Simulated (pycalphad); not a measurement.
CALPHAD calculation (pycalphad, COST 507 light-alloy database (1999)), 1 atm. The database dates from 1999; later assessments differ in places, in temperatures and in the compounds included. Diffusion is slow at the low end, where real alloys seldom reach equilibrium.

## Mn-0.24Fe (at.%): equilibrium cooling sequence

```tsv
T (K)	phases above	phases below
1518.6	LIQUID	BCC_A2 + LIQUID
1518.5	BCC_A2 + LIQUID	BCC_A2
1413.5	BCC_A2	BCC_A2 + FCC_A1
1413.2	BCC_A2 + FCC_A1	FCC_A1
1362.3	FCC_A1	CUB_A13 + FCC_A1
1362.0	CUB_A13 + FCC_A1	CUB_A13
980.4	CUB_A13	CBCC_A12
```

Changes were sought between steps of 50 K, so a narrower field can be missed.

FCC_A1 is fcc; BCC_A2 is bcc; CBCC_A12 is α-Mn; CUB_A13 is β-Mn.
